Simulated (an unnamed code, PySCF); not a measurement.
C2H2, SMILES `[C]=C` (lower singlet) (charge 0, multiplicity 1). This singlet lies 2.06 eV below the relaxed triplet at the level B3LYP-D3(BJ)/def2-TZVP (PySCF).

These are frozen-core fic-MRCISD+Q@CASSCF(10e,10o)/cc-pVTZ // B3LYP-D3(BJ)/def2-TZVP (unnamed code) values and carry that method's errors.

Input for the unnamed code:
```yaml
crystal:
  periodic: [false, false, false]
  atoms:
    - { symbol: C, position_ang: [1.232584, -0.165445, -0.016187] }
    - { symbol: C, position_ang: [-0.04668, 0.00628, 0.000616] }
    - { symbol: H, position_ang: [-0.468096, 1.00839, 0.024374] }
    - { symbol: H, position_ang: [-0.717809, -0.849223, -0.008803] }
basis:
  gaussian: { orbitals: cc-pVTZ }
correlation:
  method: fic_mrcisd_q
  active_space:
    window: { electrons: 10, orbitals: 10 }
    shells:
      - { species: C, l: p, shell: 2 }
      - { species: C, l: s, shell: 2 }
      - { species: H, l: s, shell: 1 }
```

Output:

```
Functional definition: HF
1103 factors; integrals over basis functions are off by at most 1.9e-7 eV
mean field evaluation 1: about -2088.2269 eV, gradient 2.2e1 eV
mean field evaluation 2: about -2088.2296 eV, gradient 2.2e1 eV
mean field evaluation 4: about -2089.6256 eV, gradient 2.6e0 eV
mean field evaluation 8: about -2089.6693 eV, gradient 1.3e-3 eV
mean field -2089.66930334 eV, -76.7939304689 hartree, gradient 3.3e-6 eV, S^2 0.000000; 0 other end points of the search recorded, 0 dependent functions left out; unrestricted orbitals would lower it
reference -2089.66930334 eV, -76.7939304689 hartree; 7, 7 occupied and 81, 81 virtual orbitals, 1103 factors
state -2093.04965316 eV, -76.9181560337 hartree
contracted CI cycle   1: correlation 0.00000000 eV, 0.0000000000 hartree, residual 2.37e1 eV
contracted CI cycle   2: correlation -4.87401861 eV, -0.1791168803 hartree, residual 4.45e0 eV
contracted CI cycle   3: correlation -5.05539528 eV, -0.1857823500 hartree, residual 9.72e-1 eV
contracted CI cycle   4: correlation -5.06399630 eV, -0.1860984315 hartree, residual 2.35e-1 eV
contracted CI cycle   5: correlation -5.06448292 eV, -0.1861163145 hartree, residual 6.28e-2 eV
contracted CI cycle   6: correlation -5.06451607 eV, -0.1861175328 hartree, residual 1.67e-2 eV
contracted CI cycle   7: correlation -5.06451850 eV, -0.1861176222 hartree, residual 4.41e-3 eV
contracted CI cycle   8: correlation -5.06451868 eV, -0.1861176287 hartree, residual 1.18e-3 eV
state -2093.04965316 eV, -76.9181560337 hartree; corrected -2098.42557434 eV, -77.1157174930 hartree
Total energy: -2098.42557434 eV, -77.1157174930 hartree
Checks for a lower state left out: starts, orbital_swaps
```
